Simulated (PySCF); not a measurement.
Ga(H)2(F)(HOMe) (CH6FGaO), SMILES CO.[F][GaH2] (of its parts, which are bonded in the computed structure), neutral, multiplicity 1.

The structure is a stationary point at TPSSh-D3(BJ)/def2-SVP. The structure was generated by enumeration; whether it is a known compound was not checked.

Method: PySCF with TDA-PBE0/def2-SVPD.

Vertical excitations. 

| state | energy (eV) | λ (nm) | f | main pairs |
|---|---|---|---|---|
| S1 | 6.55 | 189 | 0.011 | HOMO→LUMO 95 % |
| S2 | 7.31 | 170 | 0.007 | HOMO→LUMO+1 88 % |
| S3 | 7.86 | 158 | 0.094 | HOMO→LUMO+2 76 %, HOMO→LUMO+3 13 % |
| S4 | 7.92 | 156 | 0.031 | HOMO−2→LUMO 47 %, HOMO−1→LUMO 41 % |
| S5 | 8.19 | 151 | 0.067 | HOMO−1→LUMO 53 %, HOMO−2→LUMO 41 % |
| S6 | 8.29 | 150 | 0.048 | HOMO→LUMO+3 75 %, HOMO→LUMO+2 15 % |
| S7 | 8.49 | 146 | 0.188 | HOMO→LUMO+4 80 % |
| S8 | 8.52 | 145 | 0.006 | HOMO−3→LUMO 88 % |
| S9 | 8.65 | 143 | 0.004 | HOMO−4→LUMO 86 % |
| S10 | 8.81 | 141 | 0.024 | HOMO−1→LUMO+1 71 % |
| T1 | 6.19 | 200 | 0 | HOMO→LUMO 80 %, HOMO→LUMO+1 13 % |
| T2 | 6.95 | 178 | 0 | HOMO→LUMO+1 42 %, HOMO→LUMO+2 37 %, HOMO→LUMO 13 % |
| T3 | 7.12 | 174 | 0 | HOMO→LUMO+4 35 %, HOMO→LUMO+1 29 %, HOMO→LUMO+2 21 % |
| T4 | 7.44 | 167 | 0 | HOMO−1→LUMO 64 %, HOMO−2→LUMO 16 % |
Triplets are in the Tamm–Dancoff approximation.
